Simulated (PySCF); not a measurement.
Gas-phase reaction: 2 S + 3 O2 ⇌ 2 SO3

Method: PySCF energies plus ideal-gas RRHO corrections (1 bar). The comparison is the NASA 1993 polynomial table, which mixes measured and estimated data. † marks an energy on the PBE0/def2-TZVP geometry and frequencies; other levels use their own. CCSD(T) freezes the core. 6-31G* has spherical d functions here. Open shells (unrestricted): S (multiplicity 3), O2 (multiplicity 3); the rest are closed-shell singlets. Spin-orbit splitting is ignored; it lowers the true energy and changes the entropy of S. B3LYP is the form with VWN-RPA correlation. CCSD(T) isn't extrapolated to the basis-set limit.

```csv
level,"ΔH°(298 K), kJ"
table,-1345.5
B3LYP/6-31G*,[?]
CCSD(T)/def2-TZVPP†,[?]
PBE/def2-TZVP†,-1300.7
PBE0/def2-SVP†,-879.0
r2SCAN/def2-TZVP†,[?]
ωB97X-V/def2-TZVP†,-1248.9
```

Problem. Complete the blanks.

Solution. 
- B3LYP/6-31G*, ΔH°(298 K), kJ: -902.6
- CCSD(T)/def2-TZVPP†, ΔH°(298 K), kJ: -1238.5
- r2SCAN/def2-TZVP†, ΔH°(298 K), kJ: -1290.8
